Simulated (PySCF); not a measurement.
Gas-phase reaction: Cl2 + C3H4 (propyne) ⇌ CH2Cl2 + C2H2 (acetylene)

Computed with PySCF and rigid-rotor harmonic-oscillator thermochemistry at 1 bar. 'Table' is the NASA 1993 thermochemical table (part measured, part estimated). † marks an energy on the PBE0/def2-TZVP geometry and frequencies; other levels use their own. MP2 freezes the core. 6-31G* has spherical d functions here. All species are closed-shell singlets. B3LYP is the form with VWN-RPA correlation. MP2 isn't extrapolated to the basis-set limit.

| level | ΔH°(298 K), kJ |
|---|---|
| table | -51.7 |
| B3LYP/6-31G* | -52.0 |
| BLYP/def2-TZVP† | -35.8 |
| HF/6-31G* | -68.8 |
| M06-2X/def2-TZVP† | (withheld) |
| MP2/def2-SVP† | (withheld) |
| PBE/def2-TZVP† | -38.0 |
| PBE0/def2-SVP† | (withheld) |
| LDA/def2-TZVP† | -37.3 |
| ωB97X-V/def2-TZVP† | (withheld) |

**Question.** Fill in the missing entries.

**Answer.** 
- M06-2X/def2-TZVP†, ΔH°(298 K), kJ: -48.4
- MP2/def2-SVP†, ΔH°(298 K), kJ: -62.7
- PBE0/def2-SVP†, ΔH°(298 K), kJ: -47.2
- ωB97X-V/def2-TZVP†, ΔH°(298 K), kJ: -51.7
